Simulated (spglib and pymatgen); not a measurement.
## Rb2Pb2O3: one structure

```yaml
crystal:
  lattice:
    - [-4.38211, 4.38211, 4.38211]
    - [4.38211, -4.38211, 4.38211]
    - [4.38211, 4.38211, -4.38211]
  atoms:
    - { symbol: Rb, position: [0.46836, 0.46836, 0.46836] }
    - { symbol: Rb, position: [0.50000, 0.00000, 0.03164] }
    - { symbol: Rb, position: [0.03164, 0.50000, 0.00000] }
    - { symbol: Rb, position: [0.00000, 0.03164, 0.50000] }
    - { symbol: Pb, position: [0.00374, 0.00374, 0.00374] }
    - { symbol: Pb, position: [0.50000, 0.00000, 0.49626] }
    - { symbol: Pb, position: [0.49626, 0.50000, 0.00000] }
    - { symbol: Pb, position: [0.00000, 0.49626, 0.50000] }
    - { symbol: O, position: [0.22557, 0.97557, 0.25000] }
    - { symbol: O, position: [0.27443, 0.52443, 0.75000] }
    - { symbol: O, position: [0.25000, 0.22557, 0.97557] }
    - { symbol: O, position: [0.75000, 0.27443, 0.52443] }
    - { symbol: O, position: [0.97557, 0.25000, 0.22557] }
    - { symbol: O, position: [0.52443, 0.75000, 0.27443] }
```

**Question.** Write the same structure as an XYZ file.

**Answer.** 
```xyz
14
Lattice="-4.3821 4.3821 4.3821 4.3821 -4.3821 4.3821 4.3821 4.3821 -4.3821" Properties=species:S:1:pos:R:3 pbc="T T T"
Rb     2.0524     2.0524     2.0524
Rb    -2.0524     2.3297     2.0524
Rb     2.0524    -2.0524     2.3297
Rb     2.3297     2.0524    -2.0524
Pb     0.0164     0.0164     0.0164
Pb    -0.0164     4.3657     0.0164
Pb     0.0164    -0.0164     4.3657
Pb     4.3657     0.0164    -0.0164
O      4.3821    -2.1911     4.1680
O      4.3821     2.1911     0.2141
O      4.1680     4.3821    -2.1911
O      0.2141     4.3821     2.1911
O     -2.1911     4.1680     4.3821
O      2.1911     0.2141     4.3821
```

Structure: Materials Project mp-1209489, relaxed with DFT. Analysis: spglib and pymatgen, 0.01 Å.
